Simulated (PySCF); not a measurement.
Gas-phase reaction: HI + O = HOI

Method: PySCF energies (xtb for GFN2) plus ideal-gas RRHO corrections (1 bar). † marks an energy on the PBE0/def2-TZVP geometry and frequencies; other levels use their own. MP2 and CCSD(T) freeze the core. Open shells (unrestricted): O (multiplicity 3, electronic degeneracy 9); the rest are closed-shell singlets. GFN2 has no spin-polarisation term. Spin-orbit splitting is ignored; it lowers the true energy and changes the entropy of O. I: scalar-relativistic def2 core potential, no spin-orbit coupling. MP2 isn't extrapolated to the basis-set limit; its ΔH°(298 K) is -281.0 kJ in def2-SVP and -336.6 kJ in def2-TZVPP. CCSD(T) isn't extrapolated to the basis-set limit; its ΔH°(298 K) is -252.2 kJ in def2-SVP and -304.2 kJ in def2-TZVPP. The harmonic model lacks anharmonicity and excited electronic states, which grow with temperature; levels with a mode under 35 cm⁻¹ are left out.

ΔH° and ΔS° at 298 K: CCSD(T)/def2-TZVPP† -304 kJ, -114 J/K; GFN2-xTB -662 kJ, -113 J/K; HF/def2-TZVP† -85 kJ, -114 J/K; MP2/def2-TZVPP† -337 kJ, -114 J/K; r2SCAN/def2-TZVP† -327 kJ, -114 J/K.

Q: With the heat capacities included, give log10 K (1 bar) at 600, 1000, 1200, 1800, 2000 K from CCSD(T)/def2-TZVPP†, GFN2-xTB, HF/def2-TZVP†, MP2/def2-TZVPP†, r2SCAN/def2-TZVP†.

A: 
```csv
T (K),CCSD(T)/def2-TZVPP†,GFN2-xTB,HF/def2-TZVP†,MP2/def2-TZVPP†,r2SCAN/def2-TZVP†
600,20.5,51.6,1.4,23.3,22.4
1000,9.7,28.5,-1.7,11.4,10.9
1200,7.1,22.7,-2.5,8.5,8.0
1800,2.6,13.0,-3.8,3.5,3.2
2000,1.6,11.1,-4.1,2.5,2.2
```
